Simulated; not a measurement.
The pair A = AsH3 (SMILES [AsH3]) (first 4 atoms), B = CH5N (SMILES CN); geometry from B3LYP-D3(BJ)/def2-TZVP.
(charge 0, multiplicity 1):
```xyz
11

As     0.013     0.122     0.574
H      0.473     0.218    -0.888
H     -0.026    -1.398     0.520
H      1.447     0.142     1.083
C      0.446     0.580     4.225
N     -0.103    -0.643     3.642
H     -0.031     1.443     3.756
H      1.512     0.638     3.998
H      0.324     0.671     5.312
H     -1.097    -0.716     3.822
H      0.335    -1.465     4.039
```

Correlated levels freeze the cores. Filled d and f shells under p-block atoms count as core. MP2 and its Hartree–Fock in aug-cc-pVTZ are density fitted.

The values were computed with an electronic-structure code.

The counterpoise-corrected interaction energy is E(AB) − E(A in the pair's basis) − E(B in the pair's basis). Total energies (hartree):

```tsv
level	AB	A in the pair's basis	B in the pair's basis
HF/aug-cc-pVDZ	-2331.1310480	-2235.9005198	-95.2310003
MP2/aug-cc-pVDZ	-2331.6099407	-2236.0324032	-95.5740206
HF/aug-cc-pVTZ	-2331.2284994	-2235.9735213	-95.2555104
MP2/aug-cc-pVTZ	-2331.8055152	-2236.1341570	-95.6672694
CCSD(T)/aug-cc-pVDZ	-2331.6823008	-2236.0650940	-95.6140619
```

Q: Work out the counterpoise-corrected interaction energy at the basis-set limit: extrapolate the MP2 correlation part as X⁻³, take Hartree–Fock from the larger set, and add the CCSD(T) − MP2 difference of aug-cc-pVDZ.

A: 
1. Differences (1 hartree = 627.509 kcal/mol): HF/aug-cc-pVDZ 0.296; MP2/aug-cc-pVDZ -2.207; HF/aug-cc-pVTZ 0.334; MP2/aug-cc-pVTZ -2.566; CCSD(T)/aug-cc-pVDZ -1.973.
2. Correlation parts, MP2 less HF: -2.503 in aug-cc-pVDZ (X = 2), -2.900 in aug-cc-pVTZ (X = 3).
3. Limit (3³·(-2.900) − 2³·(-2.503))/(3³ − 2³) = -3.067; with HF/aug-cc-pVTZ it gives -2.733.
4. CCSD(T) less MP2 in aug-cc-pVDZ: 0.233.
Result: -2.50 kcal/mol, against -2.21 at MP2/aug-cc-pVDZ. It is an estimate of this method's limit, not of the exact value.
